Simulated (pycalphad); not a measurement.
**Effect of Ta content in Al-Ta**

Source of the numbers: pycalphad with the COST 507 light-alloy database (1999); pressure 1 atm. The data set is of 1999 and partly superseded. Amounts are mole fractions of atoms.

| alloy | liquidus (°C) | first solid | solidus (°C) | phases at 452 °C |
|---|---|---|---|---|
| Al-5.253Ta (wt.%) | 1143 | AL3M_D022 | 661 | FCC_A1 0.97, AL3M_D022 0.03 |
| Al-14.42Ta (wt.%) | 1311 | AL3M_D022 | 661 | FCC_A1 0.90, AL3M_D022 0.10 |
| Al-18.48Ta (wt.%) | 1357 | AL3M_D022 | 661 | FCC_A1 0.87, AL3M_D022 0.13 |
| Al-42.18Ta (wt.%) | 1525 | AL3M_D022 | 661 | FCC_A1 0.61, AL3M_D022 0.39 |

Database names, with the compositions (at.%) that they take in these runs: AL3M_D022: Al 75 Ta 25. FCC_A1 is fcc.
